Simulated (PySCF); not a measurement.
Gas-phase reaction: In(CH3)3 → InH + H2 + C3H6 (propylene)

Computed with PySCF and rigid-rotor harmonic-oscillator thermochemistry at 1 bar. † marks an energy on the PBE0/def2-TZVP geometry and frequencies. CCSD(T) freezes the core. All species are closed-shell singlets. In: scalar-relativistic def2 core potential, no spin-orbit coupling. InH: computed as isolated molecules; such fragments, hydroxides, amides, oligomers or adducts are transient or little studied in the gas. CCSD(T) isn't extrapolated to the basis-set limit.

BLYP/def2-TZVP† gives ΔH°(298 K) = 85 kJ.

**Question.** What do M06-2X/def2-TZVP†, CCSD(T)/def2-SVP†, HF/def2-TZVP† give?

**Answer.** M06-2X/def2-TZVP†: 152 kJ; CCSD(T)/def2-SVP†: 119 kJ; HF/def2-TZVP†: 95 kJ. For scale, ΔH°(298 K) is 85 kJ at this level, 154 kJ at ωB97M-V/def2-TZVP†, and runs from 85 to 193 kJ over the 15 levels computed.
